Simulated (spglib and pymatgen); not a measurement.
Here is the system:

```xyz
10
Lattice="0.0000 4.3326 4.3326 4.3326 0.0000 4.3326 4.3326 4.3326 0.0000" Properties=species:S:1:pos:R:3 pbc="T T T"
Rb     6.4990     6.4990     6.4990
Rb     2.1663     2.1663     2.1663
Na     4.3326     4.3326     4.3326
Ti     0.0000     0.0000     0.0000
F      1.9993     4.3326     4.3326
F      6.6659     4.3326     4.3326
F      4.3326     1.9993     4.3326
F      4.3326     6.6659     4.3326
F      4.3326     4.3326     1.9993
F      4.3326     4.3326     6.6659
```

Question: Determine the space group and list the independent atoms.

Answer: Cubic, point group m-3m, Pearson symbol cF40; the primitive cell holds 10 atoms. Sites, in one of the equivalent choices of origin:

Space group Fm-3m (No. 225); a = b = c = 8.6653 Å, α = β = γ = 90.00°

```json
[
 {"atom": "Rb", "site": "8c", "symmetry": "-43m", "x": "0.2500", "y": "0.2500", "z": "0.2500"},
 {"atom": "Na", "site": "4b", "symmetry": "m-3m", "x": "0.5000", "y": "0.5000", "z": "0.5000"},
 {"atom": "Ti", "site": "4a", "symmetry": "m-3m", "x": "0.0000", "y": "0.0000", "z": "0.0000"},
 {"atom": "F", "site": "24e", "symmetry": "4m.m", "x": "0.0000", "y": "0.0000", "z": "0.2307"}
]
```

Structure: Materials Project mp-15626, relaxed with DFT. (spglib and pymatgen; tolerance 0.01 Å.)
